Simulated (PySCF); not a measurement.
disilanyl anion (H5Si2), SMILES [SiH2-][SiH3], charge -1.

Coordinates come from a PBE0-D3(BJ)/def2-SVPD optimisation.

The numbers are results of PySCF with SMD-ωB97X/def2-SVPD, not measurements.

Solvation free energies are E(SMD) − E(gas) at the gas-phase geometry, for 1 M in both phases.

Q: Estimate the solvation free energies in water, dichloromethane, chloroform. (Estimate from the structure and the level; the computed values follow.)

A: 
```
solvent          ΔG(solv) (kcal/mol)  its non-electrostatic (CDS) part
---------------  -------------------  --------------------------------
water                          -48.0                               2.8
dichloromethane                -46.0                              -0.5
chloroform                     -40.9                              -0.7
```
